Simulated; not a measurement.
Species: AlF, net charge 0, singlet state. 
Coordinates optimised at B3LYP-D3(BJ)/def2-TZVP:
SMILES: [Al][F]
```xyz
2

Al     0.0000     0.0000    -0.6838
F      0.0000     0.0000     0.9878
```

Atomisation energy built up term by term with the program (kcal/mol; UHF references for open shells; valence terms freeze the core; atomic spin-orbit terms are left out). Basis-set limits of correlation are two-point, X^-3; Hartree-Fock from the larger set (for Q and 5 zeta extrapolated as (X+1)exp(-9√X)).

```
term                                            basis  kcal/mol
-----------------------  ----------------------------  --------
Hartree-Fock             CBS(cc-pV(Q+d)Z,cc-pV(5+d)Z)    119.64
CCSD correlation         CBS(cc-pV(Q+d)Z,cc-pV(5+d)Z)     40.33
(T)                      CBS(cc-pV(Q+d)Z,cc-pV(5+d)Z)      3.47
CCSDT - CCSD(T)                           cc-pV(D+d)Z     -0.08
(Q)                                       cc-pV(D+d)Z      0.29
core correlation                            cc-pwCVTZ      0.22
scalar relativity (X2C)    cc-pVTZ-DK against cc-pVTZ     -0.28
sum: De                                                   163.6
```

(T) makes 2.1 % of the CCSD(T) atomisation energy; under 5 % is typical of single-reference molecules.
